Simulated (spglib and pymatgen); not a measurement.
# FeSO4F: a form to analyse

```yaml
crystal:
  lattice:
    - [3.69651, -3.62019, 0.00000]
    - [3.69651, 3.62019, 0.00000]
    - [-3.65747, 0.00000, 6.47133]
  atoms:
    - { symbol: Fe, position: [0.00000, 0.50000, 0.00000] }
    - { symbol: Fe, position: [0.50000, 0.00000, 0.50000] }
    - { symbol: S, position: [0.87020, 0.12980, 0.25000] }
    - { symbol: S, position: [0.12980, 0.87020, 0.75000] }
    - { symbol: O, position: [0.82405, 0.85175, 0.08340] }
    - { symbol: O, position: [0.17595, 0.14825, 0.91660] }
    - { symbol: O, position: [0.14825, 0.17595, 0.41660] }
    - { symbol: O, position: [0.85175, 0.82405, 0.58340] }
    - { symbol: O, position: [0.65110, 0.15590, 0.33840] }
    - { symbol: O, position: [0.34890, 0.84410, 0.66160] }
    - { symbol: O, position: [0.84410, 0.34890, 0.16160] }
    - { symbol: O, position: [0.15590, 0.65110, 0.83840] }
    - { symbol: F, position: [0.33190, 0.66810, 0.25000] }
    - { symbol: F, position: [0.66810, 0.33190, 0.75000] }
```

Q: Compute the reciprocal basis b1, b2, b3 (a_i·b_j = 2π δ_ij).

A: rows in 1/Å:
```
 0.8499  -0.8678   0.4803
 0.8499   0.8678   0.4803
 0.0000   0.0000   0.9709
```

Zone volume 1.432 Å⁻³.

Q: Reduce the Γ-centred 8×8×6 Monkhorst–Pack mesh by symmetry and time reversal: how many points are left?

A: 114 of 384.

The structure is the DFT-relaxed one (GGA, GGA+U or r2SCAN) of Materials Project entry mp-1103970. Analysis: spglib and pymatgen, 0.01 Å.
